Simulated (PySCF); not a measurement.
Gas-phase reaction: 6 vinylsilane = 3 Si₂H₆ + 2 C₃H₆ (cyclic) + 3 C₂H₂ (acetylene)

Computed with PySCF and rigid-rotor harmonic-oscillator thermochemistry at 1 bar. † marks an energy on the PBE0/def2-TZVP geometry and frequencies; other levels use their own. MP2 and CCSD(T) freeze the core. 6-31G* has spherical d functions here. All species are closed-shell singlets. B3LYP is the form with VWN-RPA correlation. MP2 isn't extrapolated to the basis-set limit. CCSD(T) isn't extrapolated to the basis-set limit.

| level | ΔH°(298 K), kJ |
|---|---|
| B3LYP/6-31G* | ___ |
| B3LYP/def2-TZVP† | 464 |
| CCSD(T)/def2-TZVPP† | 460 |
| HF/def2-TZVP† | ___ |
| M06-2X/def2-TZVP† | 441 |
| MP2/def2-SVP† | 418 |
| PBE/def2-SVP | ___ |
| PBE0/def2-SVP† | 450 |
| PBE0/def2-TZVP | ___ |
| ωB97X-V/def2-TZVP† | 456 |

Task: Complete the blanks.

Result: 
- B3LYP/6-31G*, ΔH°(298 K), kJ: 479
- HF/def2-TZVP†, ΔH°(298 K), kJ: 477
- PBE/def2-SVP, ΔH°(298 K), kJ: 441
- PBE0/def2-TZVP, ΔH°(298 K), kJ: 446
